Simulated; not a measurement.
System: interstitial Ti in rutile TiO2 (charge state +4). Level of theory: PBE, PAW (plane waves to 420 eV).

Settings of the input:

Input for a build of the program from before 0.2:
```yaml
basis:
  ecutwfc: 420
  ecutrho_ratio: 4
  xc_grid: 2
kpoints:
  mp_grid: { grid: [1, 1, 1], shift: [0.25, 0.25, 0.25] }
hamiltonian:
  xc: pbe
  dispersion: none
  pseudopotentials: { kind: paw }
total_charge: 4
scf:
  occupations: { method: fermi_dirac, width: 0.01 }
  n_bands: 314
  lower_state_search: "off"
neb:
  images: 5
  f_tol: 0.05
  max_iterations: 50
  parallel_images: "off"
  order_check: false
```

End of the output, shortened:

```
SCF 241 converged in 8 iterations: F = -89872.468968 eV  dr2 = 3.27e-8
SCF 242 converged in 8 iterations: F = -89872.594100 eV  dr2 = 2.29e-8
NEB iter  48: max|band force component| = 1.197e0 eV/Å  barrier→ = 0.9841 eV  barrier← = 0.9841 eV  CI = image 4  Δτ_max = 0.0180 Å  (41 SCF iters)
SCF 243 converged in 7 iterations: F = -89872.948648 eV  dr2 = 7.84e-8
SCF 244 converged in 8 iterations: F = -89873.443949 eV  dr2 = 7.84e-8
SCF 245 converged in 10 iterations: F = -89872.447521 eV  dr2 = 2.54e-8
SCF 246 converged in 8 iterations: F = -89872.468919 eV  dr2 = 7.35e-8
SCF 247 converged in 8 iterations: F = -89872.612082 eV  dr2 = 3.66e-8
NEB iter  49: max|band force component| = 4.541e-1 eV/Å  barrier→ = 1.0055 eV  barrier← = 1.0055 eV  CI = image 3  Δτ_max = 0.0358 Å  (41 SCF iters)
SCF 248 converged in 9 iterations: F = -89872.936824 eV  dr2 = 9.65e-8
SCF 249 converged in 7 iterations: F = -89873.446606 eV  dr2 = 9.81e-8
SCF 250 converged in 10 iterations: F = -89872.474722 eV  dr2 = 5.42e-8
SCF 251 converged in 9 iterations: F = -89872.473988 eV  dr2 = 7.06e-8
SCF 252 converged in 8 iterations: F = -89872.563425 eV  dr2 = 7.16e-8
NEB iter  50: max|band force component| = 8.443e-1 eV/Å  barrier→ = 0.9791 eV  barrier← = 0.9791 eV  CI = image 4  Δτ_max = 0.0362 Å  (43 SCF iters)
Free energy (F): -89872.563425 eV
Harris-Foulkes:  -89872.563425 eV  (|F-HF|=1.00e-8)
Internal energy: -89872.563425 eV  (E = F + TS)
E sigma→0 (E₀):  -89872.563425 eV
Fermi energy:    9.955900 eV
  max |Σ_I F_I| component: 2.86e-5 eV/Å
  band table: 314 bands, the self-consistency loop's own, not solved further and not probed for missing levels
```

### Question
The run ended here. Did the program accept it as a result?

### Answer
No. It said: NEB band did not converge after 50 iterations: max|band force component| = 8.44e-1 eV/Å (threshold 5.0e-2); raise `neb.max_iterations` in a new run, which can start from the last band evaluated (`neb.initial_path`, with `crystal.atoms` and `neb.final_atoms` set to its first and last images), add images, or start from endpoints closer to local minima.
